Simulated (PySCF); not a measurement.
Gas-phase reaction: 2 C2H2 (acetylene) + 2 H ⇌ C4H6 (butadiene)

Computed with PySCF (xtb for GFN2) and rigid-rotor harmonic-oscillator thermochemistry at 1 bar. The comparison is the NASA 1993 polynomial table, which mixes measured and estimated data. † marks an energy on the PBE0/def2-TZVP geometry and frequencies; other levels use their own. CCSD(T) freezes the core. Open shells (unrestricted): H (multiplicity 2); the rest are closed-shell singlets. GFN2 has no spin-polarisation term. B3LYP is the form with VWN-RPA correlation. CCSD(T) isn't extrapolated to the basis-set limit; its ΔH°(298 K) is -777.7 kJ in def2-SVP and -778.3 kJ in def2-TZVPP. The harmonic model lacks anharmonicity and excited electronic states, which grow with temperature; levels with a mode under 35 cm⁻¹ are left out. Internal rotation in C4H6 (butadiene) is treated as a harmonic vibration of one conformer, which makes the entropy rough.

log10 K (1 bar standard state):

| T (K) | table | B3LYP/def2-TZVP† | CCSD(T)/def2-SVP† | GFN2-xTB | HF/def2-TZVP† |
|---|---|---|---|---|---|
| 500 | 63.1 | 63.5 | 62.5 | 71.4 | 50.6 |
| 600 | 49.3 | 49.6 | 48.8 | 56.2 | 38.9 |
| 1000 | 21.6 | 21.6 | 21.1 | 25.6 | 15.2 |
| 1200 | 14.6 | 14.6 | 14.2 | 17.9 | 9.3 |
| 1800 | 3.1 | 2.9 | 2.6 | 5.1 | -0.7 |
Ten kJ in ΔG° is worth 1.04 decades in K at 500 K and 0.29 at 1800 K.
